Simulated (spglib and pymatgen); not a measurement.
Space group I4/mmm (No. 139); a = 4.181 Å, b = 4.181 Å, c = 7.592 Å, α = 90.00°, β = 90.00°, γ = 90.00°

| atom | site | symmetry | x | y | z |
|---|---|---|---|---|---|
| Tl | 2a | 4/mmm | 0.0000 | 0.0000 | 0.0000 |
| Pd | 2b | 4/mmm | 0.0000 | 0.0000 | 0.5000 |
| Pd | 4d | -4m2 | 0.0000 | 0.5000 | 0.2500 |

Q: Describe the stacking of atomic layers parallel to (110) and the surface mesh of an ideal cut.

A: Surface mesh 4.811 Å × 4.811 Å, angle 104.2°, area 22.44 Å². The stacking repeats (up to a lateral shift) every 2.956 Å. Layers (atoms within 0.1 Å grouped), per mesh:

```csv
layer,height (Å),atoms,gap to next (Å)
1,0.00,Pd2,1.48
2,1.48,Pd Tl,1.48
```

Structure: Materials Project mp-571030, relaxed with DFT. Worked out with spglib and pymatgen to 0.01 Å.
